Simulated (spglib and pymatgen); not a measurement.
```cif
data_Ag2Nd2Si2
_chemical_formula_sum 'Nd2 Si2 Ag2'
_space_group_name_H-M_alt 'P63/mmc'
_space_group_IT_number 194
_space_group_name_Hall '-P 6c 2c'
_cell_length_a 4.42357
_cell_length_b 4.42357
_cell_length_c 7.92793
_cell_angle_alpha 90.000
_cell_angle_beta 90.000
_cell_angle_gamma 120.000
loop_
_atom_site_label
_atom_site_type_symbol
_atom_site_symmetry_multiplicity
_atom_site_Wyckoff_symbol
_atom_site_fract_x
_atom_site_fract_y
_atom_site_fract_z
_atom_site_occupancy
Nd1 Nd 2 a 0.00000 0.00000 0.00000 1
Si1 Si 2 d 0.66667 0.33333 0.25000 1
Ag1 Ag 2 c 0.33333 0.66667 0.25000 1
```

### Question
List the strongest reflections for neutron radiation (λ = 1.5401 Å).

### Answer
Simulated powder pattern, neutron, λ = 1.5401 Å (kinematic, ideal powder, no thermal factors, coherent scattering alone; the 30 strongest lines at most, above 1 %, up to 2θ = 90°):

```json
[
 {"2θ (°)": "22.40", "d (Å)": "3.964", "I/Imax (%)": "1.2", "hkl": "(0002)"},
 {"2θ (°)": "23.19", "d (Å)": "3.831", "I/Imax (%)": "4.1", "hkl": "(1 0 -1 0)"},
 {"2θ (°)": "25.80", "d (Å)": "3.449", "I/Imax (%)": "2.2", "hkl": "(1 0 -1 1)"},
 {"2θ (°)": "32.47", "d (Å)": "2.755", "I/Imax (%)": "100", "hkl": "(1 0 -1 2)"},
 {"2θ (°)": "40.75", "d (Å)": "2.212", "I/Imax (%)": "64", "hkl": "(1 1 -2 0)"},
 {"2θ (°)": "45.73", "d (Å)": "1.982", "I/Imax (%)": "18", "hkl": "(0004)"},
 {"2θ (°)": "46.99", "d (Å)": "1.931", "I/Imax (%)": "1.8", "hkl": "(1 1 -2 2)"},
 {"2θ (°)": "47.41", "d (Å)": "1.915", "I/Imax (%)": "1.1", "hkl": "(2 0 -2 0)"},
 {"2θ (°)": "51.88", "d (Å)": "1.760", "I/Imax (%)": "1.9", "hkl": "(1 0 -1 4)"},
 {"2θ (°)": "53.04", "d (Å)": "1.725", "I/Imax (%)": "42", "hkl": "(2 0 -2 2)"},
 {"2θ (°)": "62.89", "d (Å)": "1.476", "I/Imax (%)": "63", "hkl": "(1 1 -2 4)"},
 {"2θ (°)": "64.26", "d (Å)": "1.448", "I/Imax (%)": "1.4", "hkl": "(2 1 -3 0)"},
 {"2θ (°)": "67.98", "d (Å)": "1.377", "I/Imax (%)": "1.3", "hkl": "(2 0 -2 4)"},
 {"2θ (°)": "68.97", "d (Å)": "1.360", "I/Imax (%)": "57", "hkl": "(2 1 -3 2)"},
 {"2θ (°)": "74.17", "d (Å)": "1.277", "I/Imax (%)": "25", "hkl": "(3 0 -3 0)"},
 {"2θ (°)": "76.12", "d (Å)": "1.249", "I/Imax (%)": "25", "hkl": "(1 0 -1 6)"},
 {"2θ (°)": "82.39", "d (Å)": "1.169", "I/Imax (%)": "2.0", "hkl": "(2 1 -3 4)"},
 {"2θ (°)": "88.26", "d (Å)": "1.106", "I/Imax (%)": "21", "hkl": "(2 2 -4 0)"}
]
```

Coordinates from mp-37949 of the Materials Project (computed, not measured). (spglib and pymatgen; tolerance 0.01 Å.)
